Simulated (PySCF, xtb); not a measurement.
BeF, SMILES [Be+][F], charge +1.

Harmonic wavenumbers (cm⁻¹) from GFN2-xTB run with xtb at its own minimum, in rising order: 1424.

Problem. What does PBE0-D3(BJ)/def2-TZVPD in PySCF 2.14.0 give at its own minimum? (The exact figures need the calculation; the answer reports its results.)

Solution. 1431. Paired by order, the mean absolute difference is 7 cm⁻¹ and the zero-point energies are 2.0 and 2.0 kcal/mol.
